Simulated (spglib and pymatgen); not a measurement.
```cif
data_B8Ir8Tb2
_chemical_formula_sum 'Tb2 B8 Ir8'
_space_group_name_H-M_alt 'P42/n :1'
_space_group_IT_number 86
_space_group_name_Hall 'P 4n -1n'
_cell_length_a 7.61559
_cell_length_b 7.61559
_cell_length_c 3.97260
_cell_angle_alpha 90.000
_cell_angle_beta 90.000
_cell_angle_gamma 90.000
loop_
_space_group_symop_operation_xyz
  'x, y, z'
  '-y+1/2, x+1/2, z+1/2'
  '-x, -y, z'
  'y+1/2, -x+1/2, z+1/2'
  '-x+1/2, -y+1/2, -z+1/2'
  'y, -x, -z'
  'x+1/2, y+1/2, -z+1/2'
  '-y, x, -z'
loop_
_atom_site_label
_atom_site_type_symbol
_atom_site_symmetry_multiplicity
_atom_site_Wyckoff_symbol
_atom_site_fract_x
_atom_site_fract_y
_atom_site_fract_z
_atom_site_occupancy
Tb1 Tb 2 b 0.00000 0.00000 0.50000 1
B1 B 8 g 0.15729 0.27757 0.11040 1
Ir1 Ir 8 g 0.10927 0.66030 0.11181 1
```

Question: Which tensor components does the point group allow?

Answer: 
```
Quantity                                                                                          Value
------------------------  -----------------------------------------------------------------------------
Point group                                                                                         4/m
Centre of inversion                                                                                 yes
Chiral (Sohncke) group                                                                               no
Spontaneous polarisation                                                                      forbidden
Dielectric tensor                                                 2 independent; non-zero ε11, ε22, ε33
Piezoelectric tensor                                                                           all zero
Elastic tensor            7 independent; non-zero C11, C12, C13, C16, C22, C23, C26, C33, C44, C55, C66
```

(Cartesian frame: a along x, b in the xy plane; Voigt indices.)

Coordinates from mp-978921 of the Materials Project (computed, not measured). Worked out with spglib and pymatgen to 0.01 Å.
